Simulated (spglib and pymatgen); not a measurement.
```
SrPd3O4
1.0
    5.84966     0.00000     0.00000
    0.00000     5.84966     0.00000
    0.00000     0.00000     5.84966
Sr Pd O
2 6 8
Direct
  0.50000   0.50000   0.50000
  0.00000   0.00000   0.00000
  0.75000   0.00000   0.50000
  0.25000   0.00000   0.50000
  0.50000   0.25000   0.00000
  0.50000   0.75000   0.00000
  0.00000   0.50000   0.25000
  0.00000   0.50000   0.75000
  0.75000   0.25000   0.25000
  0.25000   0.75000   0.75000
  0.25000   0.25000   0.75000
  0.75000   0.75000   0.25000
  0.25000   0.75000   0.25000
  0.75000   0.25000   0.75000
  0.75000   0.75000   0.75000
  0.25000   0.25000   0.25000
```

Task: Give the reciprocal lattice vectors (with 2π) and the volume of the Brillouin zone.

Result: rows in 1/Å:
```
1.0741  0.0000  0.0000
0.0000  1.0741  0.0000
0.0000  0.0000  1.0741
```

Zone volume 1.239 Å⁻³.

Task: How many irreducible k-points remain of a Γ-centred 6×6×6 mesh, with time reversal?

Result: 20 of 216.

The structure is the DFT-relaxed one (GGA, GGA+U or r2SCAN) of Materials Project entry mp-7561. Worked out with spglib and pymatgen to 0.01 Å.
